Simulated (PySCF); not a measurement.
The numbers are results of PBE-D3(BJ)/def2-TZVP // CAM-B3LYP-D3(BJ)/def2-TZVP (PySCF), not measurements. All species are isolated molecules in the gas phase. One relaxed conformer stands for a flexible species; it need not be the lowest. Excitations are Tamm–Dancoff values on a coarser integration grid. The basis has no diffuse functions, so Rydberg states are missing or too high.

Reference species (SMILES): `BBB=C` (neutral, multiplicity 1).

```
Property                  Value
----------------------  -------
S1 excitation (TDA)     3.37 eV
S1 oscillator strength    0.000
T1 excitation (TDA)     2.38 eV
S1–T1 gap (TDA)         0.99 eV
```

Changed species: `B=BBC`.

Problem. Give the shifts of the S1 excitation (TDA), S1 oscillator strength, T1 excitation (TDA) and S1–T1 gap (TDA).

Solution. the S1 excitation (TDA) drops by 2.95 eV, to 0.42 eV; the S1 oscillator strength is nearly the same; the T1 excitation (TDA) drops by 0.44 eV, to 1.94 eV; the S1–T1 gap (TDA) decreases by 2.51 eV, to -1.52 eV.
